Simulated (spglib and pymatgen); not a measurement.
K$_{2}$TcCl$_{6}$ structure problem

Space group Fm-3m (No. 225); a = 9.8255 Å, b = 9.8255 Å, c = 9.8255 Å, α = 90.00°, β = 90.00°, γ = 90.00°

| atom | site | symmetry | x | y | z |
|---|---|---|---|---|---|
| K | 8c | -43m | 0.2500 | 0.2500 | 0.2500 |
| Tc | 4a | m-3m | 0.0000 | 0.0000 | 0.0000 |
| Cl | 24e | 4m.m | 0.0000 | 0.0000 | 0.2402 |

Problem. Compute the powder pattern for Ag Kα radiation (λ = 0.560885 Å).

Solution. Simulated powder pattern, Ag Kα, λ = 0.560885 Å (kinematic, ideal powder, no thermal factors, no anomalous dispersion; the 30 strongest lines at most, above 1 %, up to 2θ = 30°):

```
2θ (°)  I/Imax (%)          hkl
------  ----------  -----------
5.67            88        (111)
6.54            31        (200)
9.26            39        (220)
10.86           39        (311)
11.35           50        (222)
13.11          100        (400)
14.29           13        (331)
14.67           15        (420)
16.08           18        (422)
17.06           23  (511)+(333)
18.58           68        (440)
19.44           22        (531)
19.72          8.2  (442)+(600)
20.80          9.3        (620)
21.57          5.9        (533)
21.83           16        (622)
22.81           23        (444)
23.52           13  (551)+(711)
23.76          4.2        (640)
24.67           10        (642)
25.33          9.6  (553)+(731)
26.40           11        (800)
27.23          5.0  (644)+(820)
28.03          4.6  (822)+(660)
28.62          7.1  (751)+(555)
28.82          6.4        (662)
29.58           30        (840)
```

The structure is the DFT-relaxed one (GGA, GGA+U or r2SCAN) of Materials Project entry mp-27632. Analysis: spglib and pymatgen, 0.01 Å.
